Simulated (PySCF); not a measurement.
A run for PySCF: R-MP2/6-31G* on C3H7F (SMILES CCCF), a point of a torsion scan.

```python
from pyscf import gto, scf, dft, mp
from pyscf.data.elements import chemcore

mol = gto.M(
    atom='''
    C    -1.27625596   -0.23010095   -0.05430554
    C    -0.01797361    0.62936686   -0.01422762
    C     1.25350979   -0.20310953    0.14596483
    F     1.87739542   -0.37371172   -1.06912212
    H    -1.39285541   -0.77895527    0.87761187
    H    -2.15522652    0.39333976   -0.19814217
    H    -1.22403978   -0.94360504   -0.87347624
    H     0.07053919    1.20677128   -0.93559437
    H    -0.08910656    1.33328219    0.81667573
    H     1.04347671   -1.20446884    0.53336178
    H     1.98781889    0.29504766    0.78752311
    ''',
    basis='6-31g*',
    cart=True,
    charge=0, spin=0, verbose=3, max_memory=1800)
mf = scf.RHF(mol)
mf.conv_tol = 1e-8
mf.max_cycle = 100
mf.kernel()
if not mf.converged:
    mf = mf.newton().run(mf.mo_coeff, mf.mo_occ)
pt = mp.MP2(mf, frozen=chemcore(mol)).run()
```

### Question
Predict the final total energy.

### Answer
-217.6686 hartree.
